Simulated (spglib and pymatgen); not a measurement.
```cif
data_Sb8Zr10
_chemical_formula_sum 'Zr10 Sb8'
_space_group_name_H-M_alt 'P63/mcm'
_space_group_IT_number 193
_space_group_name_Hall '-P 6c 2'
_cell_length_a 8.81457
_cell_length_b 8.81457
_cell_length_c 5.95509
_cell_angle_alpha 90.000
_cell_angle_beta 90.000
_cell_angle_gamma 120.000
loop_
_atom_site_label
_atom_site_type_symbol
_atom_site_symmetry_multiplicity
_atom_site_Wyckoff_symbol
_atom_site_fract_x
_atom_site_fract_y
_atom_site_fract_z
_atom_site_occupancy
Zr1 Zr 6 g 0.28044 0.28044 0.75000 1
Zr2 Zr 4 d 0.33333 0.66667 0.00000 1
Sb1 Sb 2 b 0.00000 0.00000 0.00000 1
Sb2 Sb 6 g 0.38999 0.38999 0.25000 1
```

**Question.** Compute the powder pattern for neutron radiation (λ = 1.5401 Å).

**Answer.** Simulated powder pattern, neutron, λ = 1.5401 Å (kinematic, ideal powder, no thermal factors, coherent scattering alone; the 30 strongest lines at most, above 1 %, up to 2θ = 90°):

```
2θ (°)  d (Å)  I/Imax (%)                    hkl
------  -----  ----------  ---------------------
29.98   2.978         5.9                 (0002)
34.50   2.597          48             (2 1 -3 1)
35.23   2.545          82             (3 0 -3 0)
36.37   2.467         100             (1 1 -2 2)
45.41   1.995          21             (3 1 -4 1)
51.54   1.771          39             (2 2 -4 2)
54.56   1.680          14             (3 2 -5 1)
55.07   1.666         6.7             (4 1 -5 0)
56.18   1.635          21             (2 1 -3 3)
57.28   1.607         6.9             (4 0 -4 2)
62.29   1.489          17                 (0004)
63.22   1.469          11             (3 3 -6 0)
63.97   1.454          39             (4 1 -5 2)
64.25   1.448          12             (3 1 -4 3)
66.63   1.402          24             (4 2 -6 1)
70.39   1.336          21             (5 1 -6 1)
71.80   1.313         9.5             (3 2 -5 3)
73.63   1.285          50             (3 0 -3 4)
74.49   1.272         5.1             (6 0 -6 0)
78.10   1.222         8.9             (5 2 -7 0)
82.32   1.170         7.6             (6 0 -6 2)
82.58   1.167          18             (4 2 -6 3)
83.50   1.156         8.6             (4 3 -7 2)
84.75   1.142         5.5             (6 1 -7 1)
85.84   1.131          16             (5 2 -7 2)
86.09   1.128          17             (5 1 -6 3)
87.85   1.110         7.4             (4 1 -5 4)
88.68   1.102         5.7             (4 4 -8 0)
88.77   1.101          12             (2 1 -3 5)
89.84   1.091         6.9  (7 0 -7 0)+(5 3 -8 0)
```

The structure is the DFT-relaxed one (GGA, GGA+U or r2SCAN) of Materials Project entry mp-570196. (spglib and pymatgen; tolerance 0.01 Å.)
